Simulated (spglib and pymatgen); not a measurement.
## Na₂TiF₆: one structure

```cif
data_F18Na6Ti3
_chemical_formula_sum 'Na6 Ti3 F18'
_space_group_name_H-M_alt 'P-3m1'
_space_group_IT_number 164
_space_group_name_Hall '-P 3 2"'
_cell_length_a 9.42691
_cell_length_b 9.42691
_cell_length_c 4.54789
_cell_angle_alpha 90.000
_cell_angle_beta 90.000
_cell_angle_gamma 120.000
loop_
_atom_site_label
_atom_site_type_symbol
_atom_site_symmetry_multiplicity
_atom_site_Wyckoff_symbol
_atom_site_fract_x
_atom_site_fract_y
_atom_site_fract_z
_atom_site_occupancy
Na1 Na 6 g 0.00000 0.34230 0.00000 1
Ti1 Ti 2 d 0.66667 0.33333 0.49700 1
Ti2 Ti 1 a 0.00000 0.00000 0.00000 1
F1 F 6 i 0.14320 0.57160 0.26754 1
F2 F 6 i 0.47716 0.23858 0.26280 1
F3 F 6 i 0.09708 0.19416 0.22146 1
```

With the formal charges Na +1, Ti +4, F -1, give the electrostatic site potentials and the Ewald energy per formula unit.

Ewald energy -128.26 eV per Na2TiF6 (-12375 kJ/mol). Potentials: Na (6g) -11.97 V, Ti (2d) -38.03 V, Ti (1a) -37.57 V, F (6i at 0.143, 0.572, 0.268) 13.60 V, F (6i at 0.477, 0.239, 0.263) 13.51 V, F (6i at 0.097, 0.194, 0.221) 13.43 V (zero of potential: the cell average). This is the point-charge term alone, without repulsion, polarisation or covalency.

Structure: Materials Project mp-18075, relaxed with DFT. (spglib and pymatgen; tolerance 0.01 Å.)
